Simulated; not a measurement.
# CaCu3 (built on the sites of a database entry of MgAg3): following an unstable mode, part 2 of 3

Aim: this structure of CaCu3 (built on the sites of a database entry of MgAg3) is to be tested for unstable modes, and one is followed downhill.

DFT PBEsol, scalar-relativistic, plane waves, PAW.

So far, highest frequency on the path or at a solved wavevector (cm⁻¹): step 2 (phonons on a q mesh) 257. Also lowest frequency on the path (cm⁻¹): step 2 -61.6.

The structure was built from a prototype and need not be the compound's stable phase.

### Step 6. Relaxation from the frozen mode

Starting from the lowest point found, all atoms and the cell are let go, so that strain and other modes of the same symmetry can join in.

Contents of input.yaml:

```yaml
crystal:
  lattice:
    - [3.9752433592, 3.9752433592, 0.0]
    - [3.9752433592, 0.0, 3.9752433592]
    - [3.9752433592, 0.0, -3.9752433592]
  atoms:
    - { symbol: Ca, position: [0.0, 0.0, 0.0] }
    - { symbol: Ca, position: [0.0, 0.5, 0.5] }
    - { symbol: Cu, position: [0.5, 0.0377335389, 0.5377335389] }
    - { symbol: Cu, position: [0.5, 0.4622664611, -0.0377335389] }
    - { symbol: Cu, position: [-0.1509341557, 0.5754670778, 0.0754670778] }
    - { symbol: Cu, position: [0.1509341557, -0.0754670778, 0.4245329222] }
    - { symbol: Cu, position: [0.5, 0.0377335389, -0.0377335389] }
    - { symbol: Cu, position: [0.5, 0.4622664611, 0.5377335389] }
kpoints:
  mp_grid: { grid: [8, 8, 8] }
hamiltonian:
  xc: pbesol
scf:
  occupations: { method: methfessel_paxton, width: 0.15 }
output:
  forces: true
  stress: true
  eigenvalues: true
relax:
  adjacent_minimum: "off"
  f_tol: 0.002
  max_steps: 120
  cell: { stress_tol: 0.03 }
```

Started as:

```console
$ dft run input.yaml --threads 8 --pin off --max-ram 14336MiB --backend cpu --events-out ev --progress --plain --runs-dir out
```

Numbers of over 12 decimals in the logs are rounded to 6 here.

The log of the run:

```text
[...]
Crystal: 8 atoms, lattice volume = 125.638 Å³
Basis set: ecut = 420 eV, 2445 PW (Γ), exchange–correlation on 80×80×80 points (8 copies of the dense FFT grid, shifted against one another)
Bands: 81, of which v1, the nominal top of the filled ones, is band 67 counted from 1 (66 counted from 0)
Symmetry: 16 space group operations
[...]
k-points: 59 of 512
[...]
SCF iter   1: F=—  HF=-43118.679766 eV  |F-HF|=—  |Δ(HF+E_count)|=         —  Δρ=1.41e-2  dr2=1.39e-1  ethr=1.77e-3  ⟨swp⟩=6.5  Hψ=19149  notcnv=0  defer=18
[...]
SCF iter   8: F=-43118.642351 eV  HF=-43118.642351 eV  |F-HF|=2.56e-8  |Δ(HF+E_count)|=   2.68e-7  S|Δr|=    0.00e0  Δρ=5.26e-6  dr2=5.15e-8  ethr=7.46e-11  ⟨swp⟩=7.7  Hψ=22804  notcnv=0
SCF 1 converged in 8 iterations: F = -43118.642351 eV  dr2 = 5.15e-8
[...]
relax step   1: F+E_penalty+E_count = -43118.64235073 eV  Δ(F+E_penalty+E_count) = +0.000e0 eV  max|allowed force component| = 6.466e-1 eV/Å  Δτ_max = 0.0000 Å  P = +1.496 GPa  Ω = 125.638 Å³  (8 SCF iters, dr2 threshold 1.00e-7 eV, accepted)
Crystal: 8 atoms, lattice volume = 129.086 Å³
Basis set: ecut = 420 eV, 2565 PW (Γ), exchange–correlation on 80×80×80 points (8 copies of the dense FFT grid, shifted against one another)
[...]
iter 1 solved again at ethr=1.48e-4 eV; its pass at ethr=3.10e-3 eV (dr2=1.99e-1 eV) is discarded
[...]
SCF iter   8: F=-43118.783242 eV  HF=-43118.783242 eV  |F-HF|=1.30e-7  |Δ(HF+E_count)|=   4.24e-6  S|Δr|=    0.00e0  Δρ=1.31e-5  dr2=1.99e-7  ethr=5.97e-10  ⟨swp⟩=3.7  Hψ=19013  notcnv=0
SCF 2 converged in 8 iterations: F = -43118.783242 eV  dr2 = 1.99e-7
relax step   2: F+E_penalty+E_count = -43118.78324199 eV  Δ(F+E_penalty+E_count) = -1.409e-1 eV  max|allowed force component| = 5.527e-1 eV/Å  Δτ_max = 0.1022 Å  P = -0.294 GPa  Ω = 129.086 Å³  energy of the carried Pulay correction = -1.079e-3 eV  (8 SCF iters, dr2 threshold 8.00e-7 eV, accepted)
Crystal: 8 atoms, lattice volume = 130.221 Å³
Basis set: ecut = 420 eV, 2637 PW (Γ), exchange–correlation on 80×80×80 points (8 copies of the dense FFT grid, shifted against one another)
[...]
SCF iter   9: F=-43118.818421 eV  HF=-43118.818421 eV  |F-HF|=5.76e-8  |Δ(HF+E_count)|=   2.08e-7  S|Δr|=    0.00e0  Δρ=6.44e-6  dr2=6.17e-8  ethr=5.97e-10  ⟨swp⟩=7.6  Hψ=18052  notcnv=0
SCF 3 converged in 9 iterations: F = -43118.818421 eV  dr2 = 6.17e-8
[...]
relax step   3: F+E_penalty+E_count = -43118.81842083 eV  Δ(F+E_penalty+E_count) = -3.518e-2 eV  max|allowed force component| = 9.210e-1 eV/Å  Δτ_max = 0.1921 Å  P = +1.275 GPa  Ω = 130.221 Å³  energy of the carried Pulay correction = -1.428e-3 eV  (9 SCF iters, dr2 threshold 8.00e-7 eV, accepted)
[... from here on, the SCF cycles and remarks between the steps are left out ...]
relax step   4: F+E_penalty+E_count = -43118.89124560 eV  Δ(F+E_penalty+E_count) = -7.282e-2 eV  max|allowed force component| = 2.700e-1 eV/Å  Δτ_max = 0.1024 Å  P = +0.179 GPa  Ω = 129.660 Å³  energy of the carried Pulay correction = -1.256e-3 eV  (8 SCF iters, dr2 threshold 8.00e-7 eV, accepted)
relax step   5: F+E_penalty+E_count = -43118.93986142 eV  Δ(F+E_penalty+E_count) = -4.862e-2 eV  max|allowed force component| = 1.989e-1 eV/Å  Δτ_max = 0.0536 Å  P = -0.271 GPa  Ω = 131.945 Å³  energy of the carried Pulay correction = -1.952e-3 eV  (8 SCF iters, dr2 threshold 8.00e-7 eV, accepted)
relax step   6: F+E_penalty+E_count = -43118.99822323 eV  Δ(F+E_penalty+E_count) = -5.836e-2 eV  max|allowed force component| = 3.128e-1 eV/Å  Δτ_max = 0.1011 Å  P = +0.506 GPa  Ω = 134.205 Å³  energy of the carried Pulay correction = -2.629e-3 eV  (9 SCF iters, dr2 threshold 8.00e-7 eV, accepted)
relax step   7: F+E_penalty+E_count = -43119.03088560 eV  Δ(F+E_penalty+E_count) = -3.266e-2 eV  max|allowed force component| = 7.175e-2 eV/Å  Δτ_max = 0.0190 Å  P = -0.355 GPa  Ω = 136.333 Å³  energy of the carried Pulay correction = -3.256e-3 eV  (8 SCF iters, dr2 threshold 8.00e-7 eV, accepted)
relax step   8: F+E_penalty+E_count = -43119.03291732 eV  Δ(F+E_penalty+E_count) = -2.032e-3 eV  max|allowed force component| = 4.142e-2 eV/Å  Δτ_max = 0.0051 Å  P = +0.274 GPa  Ω = 135.097 Å³  energy of the carried Pulay correction = -2.893e-3 eV  (7 SCF iters, dr2 threshold 7.86e-7 eV, accepted)
relax step   9: F+E_penalty+E_count = -43119.03370657 eV  Δ(F+E_penalty+E_count) = -7.893e-4 eV  max|allowed force component| = 8.253e-3 eV/Å  Δτ_max = 0.0046 Å  P = +0.011 GPa  Ω = 135.586 Å³  energy of the carried Pulay correction = -3.037e-3 eV  (7 SCF iters, dr2 threshold 3.34e-7 eV, accepted)
relax step  10: F+E_penalty+E_count = -43119.03371295 eV  Δ(F+E_penalty+E_count) = -6.377e-6 eV  max|allowed force component| = 3.170e-3 eV/Å  Δτ_max = 0.0013 Å  P = -0.007 GPa  Ω = 135.608 Å³  energy of the carried Pulay correction = -3.043e-3 eV  (7 SCF iters, dr2 threshold 4.26e-9 eV, accepted)
relax step  11: F+E_penalty+E_count = -43119.03371812 eV  Δ(F+E_penalty+E_count) = -5.172e-6 eV  max|allowed force component| = 1.882e-5 eV/Å  Δτ_max = 0.0004 Å  P = -0.000 GPa  Ω = 135.599 Å³  energy of the carried Pulay correction = -3.041e-3 eV  (6 SCF iters, dr2 threshold 6.28e-10 eV, accepted)
relax step  12: F+E_penalty+E_count = -43119.07139146 eV  Δ(F+E_penalty+E_count) = -3.767e-2 eV  max|allowed force component| = 3.919e-3 eV/Å  Δτ_max = 0.0000 Å  P = +0.587 GPa  Ω = 135.599 Å³  stress off target by 1.53e0 GPa  SCF on the basis re-selected at this cell (its energy is not comparable with the rows above)  (10 SCF iters)
relax step  13: F+E_penalty+E_count = -43119.10255709 eV  Δ(F+E_penalty+E_count) = -3.117e-2 eV  max|allowed force component| = 4.278e-2 eV/Å  Δτ_max = 0.0356 Å  P = +0.332 GPa  Ω = 137.934 Å³  energy of the carried Pulay correction = -6.595e-4 eV  (8 SCF iters, dr2 threshold 8.00e-7 eV, accepted)
relax step  14: F+E_penalty+E_count = -43119.10482066 eV  Δ(F+E_penalty+E_count) = -2.264e-3 eV  max|allowed force component| = 2.502e-2 eV/Å  Δτ_max = 0.0110 Å  P = +0.018 GPa  Ω = 139.187 Å³  energy of the carried Pulay correction = -1.107e-3 eV  (8 SCF iters, dr2 threshold 8.00e-7 eV, accepted)
relax step  15: F+E_penalty+E_count = -43119.10508143 eV  Δ(F+E_penalty+E_count) = -2.608e-4 eV  max|allowed force component| = 2.012e-2 eV/Å  Δτ_max = 0.0054 Å  P = -0.065 GPa  Ω = 139.082 Å³  energy of the carried Pulay correction = -1.078e-3 eV  (7 SCF iters, dr2 threshold 3.91e-8 eV, accepted)
relax step  16: F+E_penalty+E_count = -43119.10516145 eV  Δ(F+E_penalty+E_count) = -8.002e-5 eV  max|allowed force component| = 2.541e-4 eV/Å  Δτ_max = 0.0012 Å  P = -0.000 GPa  Ω = 139.007 Å³  energy of the carried Pulay correction = -1.045e-3 eV  (6 SCF iters, dr2 threshold 2.53e-8 eV, accepted)
Basis set: ecut = 420 eV, 2735 PW (Γ), exchange–correlation on 90×80×80 points (8 copies of the dense FFT grid, shifted against one another)
[...]
SCF iter   1: F=—  HF=-43119.104437 eV  |F-HF|=—  |Δ(HF+E_count)|=         —  Δρ=8.50e-4  dr2=2.28e-5  ethr=4.44e-6  ⟨swp⟩=2.0  Hψ=28086  notcnv=0
eigensolver tolerance schedule: the retry pair's looser diagonalisation over-reported the residual by 259.69 of it (diagonalisation noise at 0.59 of the residual, at the tolerance the schedule requests for it); recorded, not acted on — ethr = c·dr2/N_el stays at c = 1.0e-1
[...]
SCF iter   2: F=—  HF=-43119.105663 eV  |F-HF|=—  |Δ(HF+E_count)|=   1.23e-3  S|Δr|=    0.00e0  Δρ=4.36e-4  dr2=7.72e-6  ethr=1.70e-8  ⟨swp⟩=2.0  Hψ=8657  notcnv=0
[...]
SCF iter  10: F=-43119.106282 eV  HF=-43119.106282 eV  |F-HF|=1.46e-11  |Δ(HF+E_count)|=  1.46e-11  S|Δr|=    0.00e0  Δρ=2.17e-8  dr2=7.56e-13  ethr=1.00e-12  ⟨swp⟩=5.0  Hψ=18822  notcnv=0
SCF 17 converged in 10 iterations: F = -43119.106282 eV  dr2 = 7.56e-13
relax step  17: F+E_penalty+E_count = -43119.10628204 eV  Δ(F+E_penalty+E_count) = -1.121e-3 eV  max|allowed force component| = 1.025e-3 eV/Å  Δτ_max = 0.0000 Å  P = -0.005 GPa  Ω = 139.007 Å³  stress off target by 1.62e-2 GPa  SCF on the basis re-selected at this cell (its energy is not comparable with the rows above)  (10 SCF iters)
[...]
SCF converged after 10 iterations
[...]
Free energy (F): -43119.106282 eV
[...]
Internal energy: -43119.109465 eV  (E = F + TS)
E sigma→0 (E₀):  -43119.107078 eV
Entropy (-TS):   0.003183 eV (0.398 meV/atom)
Fermi energy:    11.227164 eV
[...]
--- Forces (eV/Å), atoms counted from 1 ---
  atom   1  Ca    -0.00000000     0.00000000     0.00000000
  atom   2  Ca    -0.00000000     0.00000000     0.00000000
  atom   3  Cu    -0.00026833     0.00000000     0.00000000
  atom   4  Cu     0.00026833     0.00000000     0.00000000
  atom   5  Cu     0.00000000    -0.00102524     0.00000000
  atom   6  Cu     0.00000000     0.00102524     0.00000000
  atom   7  Cu    -0.00000000     0.00000000    -0.00026833
  atom   8  Cu     0.00000000     0.00000000     0.00026833
  max |Σ_I F_I| component: 5.38e-17 eV/Å
--- Stress (GPa, compression-positive) ---
       -0.015962       0.000000       0.000000
        0.000000       0.016244       0.000000
        0.000000       0.000000      -0.015962
  P = ⅓ Tr σ = -0.0052 GPa (-0.052 kbar)
--- Band table (eV; the first three rows and the last of 59) ---
  k-point 0: bands = [... 63 lower, 9.7004, 10.8353, 11.0334, 11.0334, 11.5908, 11.6156, 12.3659, 12.5864, ... 10 higher]
  k-point 1: bands = [... 63 lower, 9.6491, 10.7419, 11.0407, 11.0487, 11.4619, 12.1433, 12.3292, 12.6251, ... 10 higher]
  k-point 2: bands = [... 63 lower, 9.5602, 10.5677, 11.0115, 11.0901, 11.1519, 12.4443, 12.5899, 12.7453, ... 10 higher]
  k-point 58: bands = [... 63 lower, 9.5989, 9.6996, 10.6612, 10.9696, 10.9696, 12.5743, 12.5743, 13.1837, ... 10 higher]
--- Relaxed structure (15 steps of the walk, 15 accepted, 2 SCFs on fresh bases) ---
  F+E_penalty+E_count = -43119.10628204 eV   max|allowed force component| = 1.025e-3 eV/Å   (the final SCF, on the basis selected at the relaxed cell)
  cell:  # Å, volume = 139.0075 Å³
    - [3.819379, 4.764559, 0]
    - [3.819379, 0, 3.819379]
    - [3.819379, 0, -3.819379]
  atoms:
    - { symbol: Ca, position: [2.2017246878037852e-18, -1.0701792552496382e-18, -1.4383763190766915e-18] }
    - { symbol: Ca, position: [2.2017246878037833e-18, 0.5, 0.5] }
    - { symbol: Cu, position: [0.5, 0.028101, 0.528101] }
    - { symbol: Cu, position: [0.5, 0.471899, -0.028101] }
    - { symbol: Cu, position: [-0.252469, 0.626235, 0.126235] }
    - { symbol: Cu, position: [0.252469, -0.126235, 0.373765] }
    - { symbol: Cu, position: [0.5, 0.028101, -0.028101] }
    - { symbol: Cu, position: [0.5, 0.471899, 0.528101] }
```

The job ended after 3.1 min (8 threads of Arm Neoverse N1, shared host; peak memory 1.1 GiB).

Relaxation path:

```csv
step,energy less that of the first step (eV),largest force component (eV/Å),pressure (GPa),volume (Å³)
1,0.0000,0.6466,1.50,125.64
2,-0.1409,0.5527,-0.29,129.09
3,-0.1761,0.9210,1.28,130.22
4,-0.2489,0.2700,0.18,129.66
5,-0.2975,0.1989,-0.27,131.95
6,-0.3559,0.3128,0.51,134.20
7,-0.3885,0.0717,-0.35,136.33
8,-0.3906,0.0414,0.27,135.10
9,-0.3914,0.0083,0.01,135.59
10,-0.3914,0.0032,-0.01,135.61
11,-0.3914,0.0000,0.00,135.60
12*,-0.4290,0.0039,0.59,135.60
13,-0.4602,0.0428,0.33,137.93
14,-0.4625,0.0250,0.02,139.19
15,-0.4627,0.0201,-0.07,139.08
16,-0.4628,0.0003,0.00,139.01
17*,-0.4639,0.0010,-0.01,139.01
```

Relaxation steps marked * repeat the geometry before them on a plane-wave basis chosen anew for their cell, so energy and pressure can jump there.

Forces are held to the 16 operations that the run works with; a distortion that breaks them can't arise in this run.

```csv
cell as run,before,after,change
a (Å),5.622,6.106,+8.6 %
b (Å),5.622,5.401,-3.9 %
c (Å),5.622,5.401,-3.9 %
β (°),60.00,63.75,+6.3 %
γ (°),60.00,63.75,+6.3 %
volume (Å³/atom),15.70,17.38,+10.6 %
```

The atoms that moved most (Å, as changes of fractional coordinates times the final cell):

```csv
atom,dx,dy,dz,length
Cu6,0.000,0.484,0.000,0.484
Cu5,0.000,-0.484,0.000,0.484
Cu8,0.000,0.000,0.074,0.074
Cu7,0.000,0.000,-0.074,0.074
Cu4,0.074,0.000,0.000,0.074
Cu3,-0.074,0.000,0.000,0.074
```

This step gave:

* pressure: -0.005227 GPa
* volume per atom: 17.38 Å³

The distorted start has space group I4/mmm; the relaxation ends in I4/mmm.

### Step 7. The new phase in its own primitive cell

The relaxed structure is symmetrised, reduced to its primitive cell and relaxed tightly, as its phonons need.

Contents of input.yaml:

```yaml
crystal:
  lattice:
    - [-2.7007085982, 2.7007085982, 4.7645588513]
    - [2.7007085982, -2.7007085982, 4.7645588513]
    - [2.7007085982, 2.7007085982, -4.7645588513]
  atoms:
    - { symbol: Ca, position: [0.75, 0.25, 0.5] }
    - { symbol: Ca, position: [0.25, 0.75, 0.5] }
    - { symbol: Cu, position: [0.2218987294, 0.2218987294, 0.4437974589] }
    - { symbol: Cu, position: [0.7781012706, 0.7781012706, 0.5562025411] }
    - { symbol: Cu, position: [0.6237654335, 0.6237654335, 0.0] }
    - { symbol: Cu, position: [0.3762345665, 0.3762345665, 0.0] }
    - { symbol: Cu, position: [0.7781012706, 0.2218987294, 0.0] }
    - { symbol: Cu, position: [0.2218987294, 0.7781012706, 0.0] }
kpoints:
  mp_grid: { grid: [8, 8, 8] }
hamiltonian:
  xc: pbesol
scf:
  occupations: { method: methfessel_paxton, width: 0.15 }
output:
  forces: true
  stress: true
  eigenvalues: true
relax:
  adjacent_minimum: "off"
  f_tol: 0.001
  max_steps: 60
  cell: { stress_tol: 0.01 }
```

The log of the run:

```text
[...]
Crystal: 8 atoms, lattice volume = 139.007 Å³
Basis set: ecut = 420 eV, 2735 PW (Γ), exchange–correlation on 90×90×90 points (8 copies of the dense FFT grid, shifted against one another)
Bands: 81, of which v1, the nominal top of the filled ones, is band 67 counted from 1 (66 counted from 0)
Symmetry: 16 space group operations
[...]
k-points: 59 of 512
[...]
atoms:
    - { symbol: Ca, position: [0.750000, 0.250000, 0.500000] }
    - { symbol: Ca, position: [0.250000, 0.750000, 0.500000] }
    - { symbol: Cu, position: [0.221911, 0.221911, 0.443822] }
    - { symbol: Cu, position: [0.778089, 0.778089, 0.556178] }
    - { symbol: Cu, position: [0.623708, 0.623708, 0] }
    - { symbol: Cu, position: [0.376292, 0.376292, 0] }
    - { symbol: Cu, position: [0.778089, 0.221911, 0.0] }
    - { symbol: Cu, position: [0.221911, 0.778089, 0.0] }
[key lines of the parts left out:]
SCF converged after 8 iterations
Free energy (F): -43119.106289 eV
Fermi energy:    11.226052 eV
P = ⅓ Tr σ = -0.0009 GPa (-0.009 kbar)
```

Wall time 52 s (8 threads); peak memory 1.1 GiB.

Little changed from the start: no atom moved by 0.005 Å and no cell edge by 0.1 %.

Numbers from this step:

- pressure: -8.92e-4 GPa

The largest force component left is 0.13 meV/Å and the pressure is -0.001 GPa, within the tolerances set. The cell now holds 17.38 Å³/atom.

(Continued in part 3 of 3.)

[Logs are printed without paths, hosts, clocks, repeated set-up lines and the standing remarks that a program may print on its own settings, such as how far it seeks lower states.]

[Hosts, paths, dates, database ids (printed as entryN), source tags and the programs' standing remarks are cut or masked in the printed files.]
